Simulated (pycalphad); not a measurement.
Source of the numbers: pycalphad with the COST 507 light-alloy database (1999); pressure 1 atm. The data set is of 1999 and partly superseded. Phase fractions are per mole of atoms.

Give the equilibrium state of Al-0.27Ti (at.%) at 252 °C.

fcc, fraction 0.990, with 0.02 Ti at.%; AL3M_D022, fraction 0.010, with 25.0 Ti at.%.

Give the equilibrium state of Al-0.27Ti (at.%) at 777 °C.


```
T = 1050.00 K, P = 101325 Pa, N = 1 mol of atoms
G = -46696 J/mol, H = 32256 J/mol, S = 75.19 J/(mol K)  (SER reference)
chemical potentials (J/mol): Al -46416, Ti -149769
phase             fraction      x(Al)      x(Ti)
LIQUID              0.9991     0.9975     0.0025
AL3M_D022           0.0009     0.7500     0.2500
```

Database names, with the compositions (at.%) that they take in these runs: AL3M_D022: Al 75 Ti 25.
